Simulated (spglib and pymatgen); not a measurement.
This cell was written in a non-standard basis with a shifted origin.

```
CELL_PARAMETERS angstrom
     -2.25272     3.90183    -7.31668
      4.50544     0.00000     0.00000
      4.50544     0.00000    -7.31668
ATOMIC_POSITIONS crystal
  Ag 0.37184 0.74685 0.09278
  Ho 0.70517 0.34841 0.15789
  Te 0.37184 0.12863 0.71100
  Te 0.03851 0.59315 0.57982
```

Problem. Find the space group, the conventional cell and the occupied Wyckoff positions.

Solution. Trigonal, point group 3m, Pearson symbol hP4; the primitive cell holds 4 atoms. Sites, in one of the equivalent choices of origin:

Space group P3m1 (No. 156); a = b = 4.505 Å, c = 7.317 Å, α = β = 90.00°, γ = 120.00°

```csv
atom,site,symmetry,x,y,z
Ho,1a,3m.,0.0000,0.0000,0.9867
Ag,1b,3m.,0.3333,0.6667,0.3851
Te,1b,3m.,0.3333,0.6667,0.7669
Te,1c,3m.,0.6667,0.3333,0.2314
```

The structure is the DFT-relaxed one (GGA, GGA+U or r2SCAN) of Materials Project entry mp-1223840. (spglib and pymatgen; tolerance 0.01 Å.)
